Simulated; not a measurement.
# Fermi-contact shifts in LiVP2HO8

Wanted: contact shifts and dipolar anisotropies of 7Li, 31P and 1H in paramagnetic LiVP2HO8 at 340 K.

Calculated with an electronic-structure code; DFT, PBEsol+U, plane-wave PAW, default files (PAW set soft_2), collinear spin, scalar-relativistic.

## (1) Starting point

The cell holds 26 atoms: 2 V, 4 P, 16 O, 2 Li and 2 H. Cell: a = 4.867 Å, b = 7.499 Å, c = 8.020 Å, α = 89.9°, β = 90.0°, γ = 74.9°.

The cell is a computed entry of the Materials Project; it need not be the form that is stable at ambient conditions. The atoms were relaxed beforehand at this level of theory at fixed cell, with all moments parallel.

## (2) All moments parallel

The hyperfine field is read from the state with all V moments parallel, which stands for the saturated paramagnet. A Hubbard U holds the open shell closer to the ion than the plain functional does, which changes how much spin reaches the ligands.

input.yaml reads:

```yaml
crystal:
  lattice:
    - [4.8667694259, 0.0, 0.0]
    - [1.9580109376, 7.2384913419, 0.0]
    - [0.0053487141, 0.0058489313, 8.0195480987]
  atoms:
    - { symbol: V, position: [0.9905672006, 0.5049151757, 0.0083030365], spin: 1.0 }
    - { symbol: V, position: [0.4904092698, 0.0048115702, 0.4945943107], spin: 1.0 }
    - { symbol: P, position: [0.8750739907, 0.2644420122, 0.6570510024] }
    - { symbol: P, position: [0.6248236981, 0.2404589523, 0.1563113758] }
    - { symbol: P, position: [0.3752237776, 0.7644418418, 0.8458829335] }
    - { symbol: P, position: [0.1249773665, 0.7404924795, 0.3465412581] }
    - { symbol: O, position: [0.8487783945, 0.8391295096, 0.4450529897] }
    - { symbol: O, position: [0.9870026985, 0.3087815592, 0.8286218856] }
    - { symbol: O, position: [0.8162971258, 0.3730905414, 0.1694054026] }
    - { symbol: O, position: [0.7467767222, 0.4414602401, 0.562391504] }
    - { symbol: O, position: [0.650673137, 0.6452425195, 0.9398218076] }
    - { symbol: O, position: [0.4874288284, 0.8085495511, 0.6741912933] }
    - { symbol: O, position: [0.7515463741, 0.0681333995, 0.0452611383] }
    - { symbol: O, position: [0.6723346903, 0.1362537282, 0.6725509274] }
    - { symbol: O, position: [0.3163088508, 0.8732811272, 0.3334230787] }
    - { symbol: O, position: [0.246811796, 0.9414865004, 0.9402398798] }
    - { symbol: O, position: [0.5519261731, 0.1791990539, 0.3288647674] }
    - { symbol: O, position: [0.3489527252, 0.3389210536, 0.0574778488] }
    - { symbol: O, position: [0.2514409334, 0.5684306804, 0.4581353419] }
    - { symbol: O, position: [0.1724446536, 0.6363085975, 0.8304703723] }
    - { symbol: O, position: [0.0529003262, 0.678867752, 0.1740944011] }
    - { symbol: O, position: [0.1507454489, 0.1451376792, 0.5632972799] }
    - { symbol: Li, position: [0.9061559564, 0.6408488531, 0.6306041544] }
    - { symbol: Li, position: [0.4060661365, 0.1409864043, 0.8722226403] }
    - { symbol: H, position: [0.9671832774, 0.0162770697, 0.0090913266] }
    - { symbol: H, position: [0.4673354482, 0.5161901484, 0.4939460431] }
magnetization:
  spin_polarized: true
kpoints:
  mp_grid: { grid: [5, 4, 3] }
scf:
  lower_state_search: "off"
  occupations: { method: fermi_dirac, width: 0.02 }
hamiltonian:
  xc: pbesol
  hubbard: [{ species: V, l: d, u_eff: 3.25 }]
output:
  efg:
    contact_densities: true
    quadrupole_moments_barn: { V: -0.052, O: -0.02558, Li: -0.0401, H: 0.00285783 }
  forces: false
  write_density: true
  write_potential: true
  elf: true
  volumetric_format: npy
```

Started as:

```sh
dft run input.yaml --threads 4 --pin off --max-ram 16384MiB --backend cpu --events-out ev --progress --plain --runs-dir out
```

Numbers of over 12 decimals in the logs are rounded to 6 here.

Output:

```text
[a pick of lines, long numbers rounded; other set-up, energy and force rows are left out]
Functional definition: PBEsol
Crystal: 26 atoms, lattice volume = 282.513 Å³
Basis set: ecut = 420 eV, 5529 PW (Γ)
Symmetry: 1 space group operations
Magnetic group: BNS 1.1 (UNI 1), of the structure as read, at distance tolerance 6.6e-5 Å
k-points: 31 of 60 (time reversal used)
Functional: x = pbesol(κ = 0.804, μ = 0.123457), c = pbesol(β = 0.046)
SCF iter   1: F=—  HF=-18161.821757 eV  |F-HF|=—  |Δ(HF+E_count)|=         —  Δρ=7.26e-2 (↑7.26e-2 ↓5.49e-2)  dr2=7.08e1  dr2_m=6.53e-1  M=2.000 μB ∫|m|=3.691 μB  β_m=1.00  ethr=3.10e-3  ⟨swp⟩=7.0  Hψ=28727  notcnv=0  defer=272
preconditioner: auto → Kerker (q_TF=auto, 2.455 Å⁻¹)  [metal: Δε(μ)=0.018 eV  Ē_g=14.598 eV  σ=0.020 eV  W_gap=0.22  n_scr=64 (ndim 8)  ℏωp=25.2 eV  f_vac=0.032  D(μ)=6.47/eV (n_scr^D=40)]
SCF iter   2: F=—  HF=-18154.721562 eV  |F-HF|=—  |Δ(HF+E_count)|=    7.10e0  Δρ=3.99e-2 (↑3.99e-2 ↓3.34e-2)  dr2=1.54e1  dr2_m=2.16e-1  M=2.000 μB ∫|m|=3.144 μB  β_m=0.30  ethr=3.10e-3  ⟨swp⟩=3.0  Hψ=13015  notcnv=0  defer=1120
preconditioner: auto → Resta (q_TF=auto, 2.455 Å⁻¹)  ε∞=3.8  [insulator: Δε(μ)=0.190 eV  Ē_g=14.932 eV  σ=0.020 eV  W_gap=0.98  n_scr=64 (ndim 8)  ℏωp=25.2 eV  f_vac=0.029  D(μ)=0.13/eV (n_scr^D=0)  ε∞_Penn≈3.8]
SCF iter   3: F=—  HF=-18152.311537 eV  |F-HF|=—  |Δ(HF+E_count)|=    2.41e0  Δρ=2.19e-2 (↑2.19e-2 ↓1.88e-2)  dr2=5.72e0  dr2_m=9.63e-2  M=2.000 μB ∫|m|=3.305 μB  β_m=0.30  ethr=3.10e-3  ⟨swp⟩=2.6  Hψ=10453  notcnv=0  defer=1120
SCF iter   4: F=—  HF=-18151.548308 eV  |F-HF|=—  |Δ(HF+E_count)|=   7.63e-1  Δρ=1.28e-2 (↑1.28e-2 ↓1.18e-2)  dr2=1.14e0  dr2_m=6.48e-2  M=2.000 μB ∫|m|=3.163 μB  β_m=0.30  ethr=3.10e-3  ⟨swp⟩=3.5  Hψ=11025  notcnv=0  defer=1235
SCF iter   5: F=—  HF=-18151.623423 eV  |F-HF|=—  |Δ(HF+E_count)|=   7.51e-2  Δρ=9.05e-3 (↑9.05e-3 ↓4.43e-3)  dr2=3.96e-1  dr2_m=6.02e-2  M=2.000 μB ∫|m|=2.961 μB  β_m=0.30  ethr=7.63e-4  ⟨swp⟩=3.3  Hψ=9028  notcnv=0  defer=1237
SCF iter   6: F=—  HF=-18151.735607 eV  |F-HF|=—  |Δ(HF+E_count)|=   1.12e-1  Δρ=5.35e-3 (↑5.35e-3 ↓3.42e-3)  dr2=1.20e-1  dr2_m=3.22e-2  M=2.000 μB ∫|m|=2.929 μB  β_m=0.30  ethr=2.64e-4  ⟨swp⟩=2.5  Hψ=7528  notcnv=0  defer=1271
SCF iter   7: F=—  HF=-18151.805126 eV  |F-HF|=—  |Δ(HF+E_count)|=   6.95e-2  Δρ=3.57e-3 (↑2.04e-3 ↓3.57e-3)  dr2=3.02e-2  dr2_m=1.47e-2  M=2.000 μB ∫|m|=2.935 μB  β_m=1.00  ethr=8.03e-5  ⟨swp⟩=3.3  Hψ=10125  notcnv=0  defer=1271
SCF iter   8: F=—  HF=-18151.840761 eV  |F-HF|=—  |Δ(HF+E_count)|=   3.56e-2  Δρ=1.20e-3 (↑1.20e-3 ↓6.29e-4)  dr2=3.82e-3  dr2_m=1.49e-3  M=2.000 μB ∫|m|=2.844 μB  β_m=0.30  ethr=2.02e-5  ⟨swp⟩=2.7  Hψ=10895  notcnv=0  defer=1285
SCF iter   9: F=—  HF=-18151.858299 eV  |F-HF|=—  |Δ(HF+E_count)|=   1.75e-2  Δρ=8.50e-4 (↑8.50e-4 ↓7.06e-4)  dr2=6.01e-4  dr2_m=1.41e-3  M=2.000 μB ∫|m|=2.815 μB  β_m=0.30  ethr=2.55e-6  ⟨swp⟩=2.4  Hψ=9057  notcnv=0  defer=1285
SCF iter  10: F=—  HF=-18151.867673 eV  |F-HF|=—  |Δ(HF+E_count)|=   9.37e-3  Δρ=8.74e-4 (↑8.74e-4 ↓6.54e-4)  dr2=6.08e-4  dr2_m=1.40e-3  M=2.000 μB ∫|m|=2.787 μB  β_m=0.64  ethr=4.01e-7  ⟨swp⟩=2.0  Hψ=9465  notcnv=0  defer=1289
[...]
SCF iter  15: F=—  HF=-18151.882481 eV  |F-HF|=—  |Δ(HF+E_count)|=   1.54e-4  Δρ=1.51e-4 (↑1.51e-4 ↓9.22e-5)  dr2=8.71e-5  dr2_m=1.27e-5  M=2.000 μB ∫|m|=2.625 μB  β_m=0.97  ethr=4.55e-8  ⟨swp⟩=2.5  Hψ=9711  notcnv=0  defer=1293
SCF iter  16: F=—  HF=-18151.882637 eV  |F-HF|=—  |Δ(HF+E_count)|=   1.56e-4  Δρ=1.02e-4 (↑1.02e-4 ↓7.99e-5)  dr2=5.19e-5  dr2_m=3.70e-6  M=2.000 μB ∫|m|=2.627 μB  β_m=0.81  ethr=4.55e-8  ⟨swp⟩=2.4  Hψ=10085  notcnv=0  defer=1293
SCF iter  17: F=—  HF=-18151.882681 eV  |F-HF|=—  |Δ(HF+E_count)|=   4.46e-5  Δρ=3.44e-5 (↑3.44e-5 ↓2.07e-5)  dr2=4.53e-6  dr2_m=6.80e-7  M=2.000 μB ∫|m|=2.629 μB  β_m=0.77  ethr=3.46e-8  ⟨swp⟩=2.7  Hψ=10124  notcnv=0  defer=1293
SCF iter  18: F=—  HF=-18151.882687 eV  |F-HF|=—  |Δ(HF+E_count)|=   5.77e-6  Δρ=1.54e-5 (↑1.54e-5 ↓9.88e-6)  dr2=1.33e-6  dr2_m=9.91e-8  M=2.000 μB ∫|m|=2.630 μB  β_m=0.73  ethr=3.02e-9  ⟨swp⟩=2.8  Hψ=10601  notcnv=0  defer=1293
SCF iter  19: F=—  HF=-18151.882687 eV  |F-HF|=—  |Δ(HF+E_count)|=   4.31e-7  Δρ=9.27e-6 (↑9.27e-6 ↓5.28e-6)  dr2=5.20e-7  dr2_m=3.53e-8  M=2.000 μB ∫|m|=2.630 μB  β_m=0.74  ethr=8.89e-10  ⟨swp⟩=2.0  Hψ=9798  notcnv=0  defer=1293
SCF iter  20: F=—  HF=-18151.882687 eV  |F-HF|=—  |Δ(HF+E_count)|=   9.79e-8  Δρ=5.99e-6 (↑5.99e-6 ↓3.35e-6)  dr2=1.36e-7  dr2_m=1.70e-8  M=2.000 μB ∫|m|=2.630 μB  β_m=0.80  ethr=3.47e-10  ⟨swp⟩=2.1  Hψ=9806  notcnv=0  defer=1293
SCF iter  21: F=-18151.882688 eV  HF=-18151.882688 eV  |F-HF|=3.37e-8  |Δ(HF+E_count)|=   6.75e-8  Δρ=3.96e-6 (↑3.96e-6 ↓8.61e-7)  dr2=1.62e-8  dr2_m=1.15e-8  M=2.000 μB ∫|m|=2.630 μB  β_m=0.90  ethr=6.67e-11  ⟨swp⟩=15.0  Hψ=33193  notcnv=0
SCF iter  22: F=-18151.882688 eV  HF=-18151.882688 eV  |F-HF|=2.18e-8  |Δ(HF+E_count)|=   1.04e-7  Δρ=3.75e-6 (↑3.75e-6 ↓2.04e-6)  dr2=5.66e-8  dr2_m=7.58e-9  M=2.000 μB ∫|m|=2.630 μB  β_m=0.95  ethr=1.08e-11  ⟨swp⟩=1.8  Hψ=16947  notcnv=0
[...]
electrostatic potential = -619.405654 V   contact ρ = 2142.110124 e/Å³   contact ρ_s (e/Å³): all electrons -0.077255, valence -0.079459
  atom   9  O  V_zz =    +9.896531   η = 0.1092   by run symmetry: allowed   C_q = -6.1212 MHz
            electrostatic potential = -619.410374 V   contact ρ = 2142.945095 e/Å³   contact ρ_s (e/Å³): all electrons -0.011144, valence -0.016545
  atom  10  O  V_zz =    +8.899273   η = 0.2140   by run symmetry: allowed   C_q = -5.5044 MHz
            electrostatic potential = -619.939503 V   contact ρ = 2142.699613 e/Å³   contact ρ_s (e/Å³): all electrons +0.010869, valence +0.001898
  atom  11  O  V_zz =    +9.246363   η = 0.1448   by run symmetry: allowed   C_q = -5.7191 MHz
            electrostatic potential = -618.742059 V   contact ρ = 2142.599513 e/Å³   contact ρ_s (e/Å³): all electrons -0.131374, valence -0.224963
  atom  12  O  V_zz =   +10.618445   η = 0.2237   by run symmetry: allowed   C_q = -6.5677 MHz
            electrostatic potential = -619.404444 V   contact ρ = 2142.106979 e/Å³   contact ρ_s (e/Å³): all electrons -0.077172, valence -0.079109
  atom  13  O  V_zz =   +11.600013   η = 0.5964   by run symmetry: allowed   C_q = -7.1749 MHz
            electrostatic potential = -619.113209 V   contact ρ = 2141.295658 e/Å³   contact ρ_s (e/Å³): all electrons +0.017435, valence +0.016955
  atom  14  O  V_zz =    +9.686458   η = 0.4417   by run symmetry: allowed   C_q = -5.9913 MHz
            electrostatic potential = -619.297628 V   contact ρ = 2142.422042 e/Å³   contact ρ_s (e/Å³): all electrons +0.004594, valence -0.011069
  atom  15  O  V_zz =    +9.909136   η = 0.1100   by run symmetry: allowed   C_q = -6.1290 MHz
            electrostatic potential = -619.412648 V   contact ρ = 2142.946155 e/Å³   contact ρ_s (e/Å³): all electrons -0.011199, valence -0.016792
  atom  16  O  V_zz =    +8.891165   η = 0.2133   by run symmetry: allowed   C_q = -5.4994 MHz
            electrostatic potential = -619.939520 V   contact ρ = 2142.700242 e/Å³   contact ρ_s (e/Å³): all electrons +0.010972, valence +0.001971
  atom  17  O  V_zz =   +11.010761   η = 0.1911   by run symmetry: allowed   C_q = -6.8104 MHz
            electrostatic potential = -619.324142 V   contact ρ = 2141.931899 e/Å³   contact ρ_s (e/Å³): all electrons -0.064429, valence -0.067215
  atom  18  O  V_zz =   +10.033948   η = 0.0764   by run symmetry: allowed   C_q = -6.2062 MHz
            electrostatic potential = -618.993687 V   contact ρ = 2141.898383 e/Å³   contact ρ_s (e/Å³): all electrons -0.080718, valence -0.128703
  atom  19  O  V_zz =   +11.593697   η = 0.5989   by run symmetry: allowed   C_q = -7.1710 MHz
            electrostatic potential = -619.116129 V   contact ρ = 2141.294125 e/Å³   contact ρ_s (e/Å³): all electrons +0.017471, valence +0.016994
  atom  20  O  V_zz =    +9.677550   η = 0.4404   by run symmetry: allowed   C_q = -5.9858 MHz
            electrostatic potential = -619.291985 V   contact ρ = 2142.421154 e/Å³   contact ρ_s (e/Å³): all electrons +0.005552, valence -0.010032
  atom  21  O  V_zz =   +11.028150   η = 0.1907   by run symmetry: allowed   C_q = -6.8211 MHz
            electrostatic potential = -619.320190 V   contact ρ = 2141.927761 e/Å³   contact ρ_s (e/Å³): all electrons -0.065295, valence -0.068276
  atom  22  O  V_zz =    +9.245277   η = 0.1417   by run symmetry: allowed   C_q = -5.7184 MHz
            electrostatic potential = -618.743709 V   contact ρ = 2142.600812 e/Å³   contact ρ_s (e/Å³): all electrons -0.131594, valence -0.225196
  atom  23  Li V_zz =    +0.130619   η = 0.9297   by run symmetry: allowed   C_q = -0.1266 MHz
            electrostatic potential = -167.977277 V   contact ρ = 92.952430 e/Å³   contact ρ_s (e/Å³): all electrons -0.000424, valence -0.000418
  atom  24  Li V_zz =    +0.129469   η = 0.9495   by run symmetry: allowed   C_q = -0.1255 MHz
            electrostatic potential = -167.981844 V   contact ρ = 92.953207 e/Å³   contact ρ_s (e/Å³): all electrons -0.000423, valence -0.000417
  atom  25  H  V_zz =    +1.643896   η = 0.1286   by run symmetry: allowed   C_q = +0.1136 MHz
            electrostatic potential = -36.755217 V   contact ρ = 2.260395 e/Å³   contact ρ_s (e/Å³): all electrons +0.000770, valence +0.000771
  atom  26  H  V_zz =    +1.630300   η = 0.1293   by run symmetry: allowed   C_q = +0.1127 MHz
            electrostatic potential = -36.754335 V   contact ρ = 2.257311 e/Å³   contact ρ_s (e/Å³): all electrons +0.000754, valence +0.000754
--- Band table (eV; the first three rows and the last of 62) ---
  k-point 0 ↑: bands = ["-61.5213", "-61.5172", "-38.1443", "-38.1404", "-35.7109", "-35.7075", "-35.2624", "-35.2581", "-35.2207", "-35.2167", "-16.7823", "-16.5505", "-16.2951", "-16.2399", "-14.5840", "-14.5336", "-14.2753", "-14.0129", "-13.8906", "-13.8609", "-13.8505", "-13.8012", "-13.7848", "-13.7799", "-13.5503", "-13.5059", "-5.4847", "-5.1152", "-3.9618", "-3.9203", "-3.2079", "-3.0151", "-2.5296", "-2.423 [...]
  k-point 1 ↑: bands = ["-61.5213", "-61.5172", "-38.1443", "-38.1404", "-35.7109", "-35.7075", "-35.2624", "-35.2581", "-35.2207", "-35.2167", "-16.7338", "-16.5967", "-16.3291", "-16.2224", "-14.5726", "-14.5482", "-14.1771", "-14.0345", "-13.8913", "-13.8760", "-13.8432", "-13.8198", "-13.8029", "-13.7789", "-13.5711", "-13.5026", "-5.3575", "-5.1661", "-4.0700", "-4.0044", "-3.1931", "-3.0088", "-2.4769", "-2.343 [...]
  k-point 2 ↑: bands = ["-61.5213", "-61.5172", "-38.1443", "-38.1404", "-35.7109", "-35.7075", "-35.2624", "-35.2581", "-35.2207", "-35.2167", "-16.7408", "-16.5672", "-16.3046", "-16.2784", "-14.5408", "-14.5260", "-14.2463", "-14.0242", "-13.8863", "-13.8800", "-13.8679", "-13.8170", "-13.7849", "-13.7817", "-13.5405", "-13.5122", "-5.3504", "-5.0541", "-4.2005", "-4.1882", "-3.0769", "-2.9251", "-2.4546", "-2.356 [...]
  k-point 30 ↓: bands = ["-60.4395", "-60.4357", "-38.1442", "-38.1403", "-35.1861", "-35.1831", "-33.9316", "-33.9276", "-33.8773", "-33.8736", "-16.5850", "-16.5626", "-16.2895", "-16.2690", "-14.5452", "-14.5066", "-14.2645", "-14.2503", "-13.9899", "-13.9802", "-13.8875", "-13.8304", "-13.8215", "-13.7903", "-13.5848", "-13.5278", "-5.1583", "-5.1029", "-4.0087", "-3.8966", "-3.1277", "-3.0369", "-2.6042", "-2.43 [...]
Occupation matrices written to <dir>
[key lines of the parts left out:]
SCF converged after 24 iterations
Magnetization: 2.0000 μB (76.0000 up, 74.0000 down)
Free energy (F): -18151.882688 eV
Fermi energy:    4.787417 eV
```

Run time: 87 s. Hardware: 4 threads of Intel Xeon Platinum 8488C (Sapphire Rapids), shared host; peak memory 2 GiB; 5.7 min of CPU time.

The cell holds 2.00 μB on 2 V, so S = 0.50. The contact field is B = (2μ₀/3) μB ρ_s, 7.769 T for 1 e/Å³, and A_iso = γB/(2πS) sums over all ions. The valence part leaves out the polarisation of the shells that the files keep in the core (H has none; for Li and Na most or all inner electrons count as valence):

```tsv
site	atom	atoms in cell	links to V	field (T)	valence part (T)	A_iso (MHz)
Li	23	2	2 V through links of 97 to 104° (3)	-0.00329	-0.00325	-0.109
P(1)	3	1	3 V through links of 132° (1), 148° (1) and 170° (1)	0.532	0.524	18.4
P(2)	4	2	3 V through links of 135° (1) and 156 to 160° (2)	0.968	0.951	33.4
P(3)	5	1	3 V through links of 132° (1), 147° (1) and 169° (1)	0.542	0.533	18.7
H	25	2	no V linked through a nearest anion	0.00598	0.00599	0.509
O(1)	7	1	bonded to 1 V at 1.90 Å	-0.630	-1.00	7.28
O(2)	8	2	bonded to 1 V at 2.06 Å	-0.600	-0.617	6.93
O(3)	9	2	bonded to 1 V at 1.95 Å	-0.0866	-0.129	1.000
O(4)	10	1	no V within 3.2 Å	0.0844	0.0147	-0.975
O(5)	11	2	bonded to 1 V at 1.80 Å	-1.02	-1.75	11.8
O(6)	13	2	no V within 3.2 Å	0.135	0.132	-1.56
O(7)	14	1	bonded to 1 V at 2.06 Å	0.0357	-0.0860	-0.412
O(8)	16	1	no V within 3.2 Å	0.0852	0.0153	-0.984
O(9)	17	1	bonded to 1 V at 1.94 Å	-0.501	-0.522	5.78
O(10)	18	1	bonded to 1 V at 1.90 Å	-0.627	-1.000	7.24
O(11)	20	1	bonded to 1 V at 2.06 Å	0.0431	-0.0779	-0.498
O(12)	21	1	bonded to 1 V at 1.94 Å	-0.507	-0.530	5.86
```

Spin density in the bc plane at fractional x = 0.375, with atoms of P and O and Li within 0.2 Å of it.

Ten even steps from '_' (-0.04 e/Å³) to '@' (0.33 e/Å³), each cell a mean:
```
............______....................__..
......................................__..
..........................................
..........................................
..........................................
..........................................
....................................____..
..................................______..
..................................__......
::....................................::--
++....................................==@@
++--..................................--++
++++..............................____....
::::..............................______..
........____......................______..
................................____......
..........................................
..........................................
............______........................
..........__________......................
..........__________......................
..........__________......................
```
Columns run along b (7.5 Å), rows up along c (8.0 Å). Atoms in or near the plane, at fractional coordinates: P at (0.76, 0.85), O at (0.34, 0.06), Li at (0.14, 0.87).

[end of part 1 of 2]

[Logs are printed without paths, hosts, clocks, repeated set-up lines and the standing remarks that a program may print on its own settings, such as how far it seeks lower states.]

[Hosts, paths, dates, database ids (printed as entryN), source tags and the programs' standing remarks are cut or masked in the printed files.]
